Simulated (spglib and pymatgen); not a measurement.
This cell was written in a non-standard basis with a shifted origin.

```
CELL_PARAMETERS angstrom
      7.92849    -4.48386     0.00000
      7.92849     4.48386    -9.43357
      7.92849     0.00000     0.00000
ATOMIC_POSITIONS crystal
  Ce 0.83366 0.21400 0.84080
  Ce 0.83366 0.71400 0.31736
  Ce 0.59980 0.98014 0.80852
  Ce 0.59980 0.48014 0.28508
  Cl 0.90619 0.28653 0.06946
  Cl 0.90619 0.78653 0.79858
  Cl 0.52727 0.90761 0.32730
  Cl 0.52727 0.40761 0.05642
  Te 0.29890 0.67924 0.18683
  Te 0.29890 0.17924 0.11037
  Te 0.13456 0.01490 0.93905
  Te 0.13456 0.51490 0.01551
```

Find the space group, the conventional cell and the occupied Wyckoff positions.

Orthorhombic, point group mmm, Pearson symbol oP12; the primitive cell holds 12 atoms. Sites, in one of the equivalent choices of origin:

Space group Pnma (No. 62); a = 7.928 Å, b = 4.484 Å, c = 9.434 Å, α = 90.00°, β = 90.00°, γ = 90.00°

| atom | site | symmetry | x | y | z |
|---|---|---|---|---|---|
| Ce | 4c | .m. | 0.2383 | 0.2500 | 0.3669 |
| Te | 4c | .m. | 0.0382 | 0.7500 | 0.1678 |
| Cl | 4c | .m. | 0.3646 | 0.2500 | 0.0605 |

Coordinates from mp-1102615 of the Materials Project (computed, not measured). (spglib and pymatgen; tolerance 0.01 Å.)
